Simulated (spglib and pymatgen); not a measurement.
Ta3Mn8Al: a form to analyse

A powder of Ta3Mn8Al is trigonal.

Simulated powder pattern, Co Kα, λ = 1.79026 Å (kinematic, ideal powder, no thermal factors, no anomalous dispersion; the 18 strongest lines at most, above 1 %, up to 2θ = 90°):

```json
[
 {"2θ (°)": "13.16", "I/Imax (%)": "23"},
 {"2θ (°)": "24.54", "I/Imax (%)": "26"},
 {"2θ (°)": "26.51", "I/Imax (%)": "9.6"},
 {"2θ (°)": "27.94", "I/Imax (%)": "34"},
 {"2θ (°)": "36.43", "I/Imax (%)": "29"},
 {"2θ (°)": "43.19", "I/Imax (%)": "67"},
 {"2θ (°)": "45.35", "I/Imax (%)": "8.0"},
 {"2θ (°)": "47.69", "I/Imax (%)": "99"},
 {"2θ (°)": "50.30", "I/Imax (%)": "18"},
 {"2θ (°)": "51.40", "I/Imax (%)": "100"},
 {"2θ (°)": "52.23", "I/Imax (%)": "60"},
 {"2θ (°)": "54.58", "I/Imax (%)": "7.0"},
 {"2θ (°)": "60.71", "I/Imax (%)": "8.0"},
 {"2θ (°)": "74.77", "I/Imax (%)": "9.4"},
 {"2θ (°)": "75.37", "I/Imax (%)": "12"},
 {"2θ (°)": "79.22", "I/Imax (%)": "13"},
 {"2θ (°)": "82.46", "I/Imax (%)": "42"},
 {"2θ (°)": "85.30", "I/Imax (%)": "25"}
]
```

**Question.** What lattice and cell parameters give these lines?

**Answer.** Centring P, a = 4.8638 Å, b = 4.8638 Å, c = 7.8087 Å, α = 90.00°, β = 90.00°, γ = 120.00°. Lines: 13.16° (0001), 24.54° (1 0 -1 0), 26.51° (0002), 27.94° (1 0 -1 1)+(0 1 -1 1), 36.43° (1 0 -1 2)+(0 1 -1 2), 43.19° (1 1 -2 0), 45.35° (1 1 -2 1), 47.69° (1 0 -1 3)+(0 1 -1 3), 50.30° (2 0 -2 0), 51.40° (1 1 -2 2), 52.23° (0 2 -2 1)+(2 0 -2 1), 54.58° (0004), 60.71° (0 1 -1 4)+(1 0 -1 4), 74.77° (2 1 -3 2)+(1 2 -3 2), 75.37° (0 1 -1 5)+(1 0 -1 5), 79.22° (3 0 -3 0), 82.46° (2 1 -3 3)+(1 2 -3 3), 85.30° (3 0 -3 2)+(0 3 -3 2). The structure behind the pattern has space group P3m1 (No. 156); the lines alone need not fix it.

Structure: Materials Project mp-1218087, relaxed with DFT. By spglib and pymatgen, symprec 0.01 Å.
